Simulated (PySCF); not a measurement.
Gas-phase reaction: 2 SiHF₃ + 2 Si₂H₅ ⇌ 3 SiH₂F₂ + 3 SiH₂

Computed with PySCF and rigid-rotor harmonic-oscillator thermochemistry at 1 bar. † marks an energy on the PBE0/def2-TZVP geometry and frequencies; other levels use their own. Open shells (unrestricted): Si₂H₅ (multiplicity 2); the rest are closed-shell singlets. B3LYP is the form with VWN-RPA correlation. Si₂H₅: computed as isolated molecules; such fragments, hydroxides, amides, oligomers or adducts are transient or little studied in the gas.

| level | ΔH°(298 K), kJ |
|---|---|
| B3LYP/def2-TZVP† | 405 |
| PBE/def2-TZVP† | 471 |
| PBE0/def2-TZVP | ? |
| ωB97M-V/def2-TZVP† | 401 |
| ωB97X-V/def2-TZVP† | ? |

Problem. Some entries are withheld; supply them.

Solution. 
- PBE0/def2-TZVP, ΔH°(298 K), kJ: 489
- ωB97X-V/def2-TZVP†, ΔH°(298 K), kJ: 451
